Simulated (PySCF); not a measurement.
Gas-phase reaction: 2 MoO2(OH)2 + 2 O ⇌ Mo2O6 + 2 H2O2

Computed with PySCF (xtb for GFN2) and rigid-rotor harmonic-oscillator thermochemistry at 1 bar. S°(298 K) at PBE0/def2-TZVP differs from the NASA 1993 table for H2O2 (-8 J/mol/K); whether the harmonic model or the table's entry is off was not settled. † marks an energy on the PBE0/def2-TZVP geometry and frequencies; other levels use their own. MP2 and CCSD(T) freeze the core. Open shells (unrestricted): O (multiplicity 3, electronic degeneracy 9); the rest are closed-shell singlets. GFN2 has no spin-polarisation term. Spin-orbit splitting is ignored; it lowers the true energy and changes the entropy of O. B3LYP is the form with VWN-RPA correlation. Mo: scalar-relativistic def2 core potential, no spin-orbit coupling. No R ln 2 is added for the mirror-image form of MoO2(OH)2, H2O2. MP2 isn't extrapolated to the basis-set limit; its ΔH°(298 K) is -168.4 kJ in def2-SVP and -222.3 kJ in def2-TZVPP. CCSD(T) isn't extrapolated to the basis-set limit. The harmonic model lacks anharmonicity and excited electronic states, which grow with temperature; levels with a mode under 35 cm⁻¹ are left out. Internal rotation in H2O2 is treated as a harmonic vibration of one conformer, which makes the entropy rough. Soft modes under 120 cm⁻¹ make the harmonic entropy rough for Mo2O6. Warning, large T1 diagnostic: Mo2O6, MoO2(OH)2 (CCSD(T)/def2-SVP†). Warning, point group unlike the PBE0 one: H2O2, MoO2(OH)2 (GFN2-xTB).

| level | ΔE electronic, kJ | ΔH°(298 K), kJ | ΔS°(298 K), J/K | ΔG°(1200 K), kJ |
|---|---|---|---|---|
| B3LYP/def2-TZVP† | -169 | -151 | -148 | 49 |
| CCSD(T)/def2-SVP† | -130 | -112 | -148 | 88 |
| GFN2-xTB | -890 | -873 | -129 | -697 |
| M06-2X/def2-TZVP† | -171 | -154 | -148 | 46 |
| MP2/def2-TZVPP† | -240 | -222 | -148 | -23 |
| PBE/def2-SVP | -261 | -246 | -146 | -50 |
| PBE/def2-TZVP† | -274 | -257 | -148 | -57 |
| PBE0/def2-SVP† | -159 | -141 | -148 | 58 |
| PBE0/def2-TZVP | -177 | -159 | -148 | 41 |
| r2SCAN/def2-TZVP† | -191 | -173 | -148 | 27 |
| ωB97M-V/def2-TZVP† | -188 | -170 | -148 | 30 |
ΔH° is lowest at GFN2-xTB and highest at CCSD(T)/def2-SVP†. No reference value is set beside these.
